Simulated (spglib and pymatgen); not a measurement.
Film: LaPd3S4, Pm-3n (No. 223), a = b = c = 6.7650 Å, α = β = γ = 90.00°.

Substrate: TiO2, P4₂/mnm (No. 136), a = b = 4.5998 Å, c = 2.9592 Å, α = β = γ = 90.00°; face (001).

Task: Find a small coincidence cell for low-index faces of LaPd3S4 on TiO2 (001), and its misfit.

Result: This is not unique; one that fits is lattice matching after Zur and McGill, cells up to 250 Å², about 3 % in length and 1 % in angle, strain as put on the film; geometry alone, chemistry at the interface ignored.

```json
[
 {"film face": "(001)", "film meshes": "4", "substrate meshes": "9", "area (Å²)": "190.4", "side 1 (Å)": "13.80", "side 2 (Å)": "13.80", "angle (°)": "90.0", "strain 1 (%)": "+2.0", "strain 2 (%)": "+2.0"},
 {"film face": "(110)", "film meshes": "none", "substrate meshes": "–", "area (Å²)": "–", "side 1 (Å)": "–", "side 2 (Å)": "–", "angle (°)": "–", "strain 1 (%)": "–", "strain 2 (%)": "–"},
 {"film face": "(111)", "film meshes": "none", "substrate meshes": "–", "area (Å²)": "–", "side 1 (Å)": "–", "side 2 (Å)": "–", "angle (°)": "–", "strain 1 (%)": "–", "strain 2 (%)": "–"},
 {"film face": "(211)", "film meshes": "none", "substrate meshes": "–", "area (Å²)": "–", "side 1 (Å)": "–", "side 2 (Å)": "–", "angle (°)": "–", "strain 1 (%)": "–", "strain 2 (%)": "–"}
]
```

TiO2: The structure is the DFT-relaxed one (GGA, GGA+U or r2SCAN) of Materials Project entry mp-2657.

Coordinates from mp-2889 of the Materials Project (computed, not measured). Analysis: spglib and pymatgen, 0.01 Å.
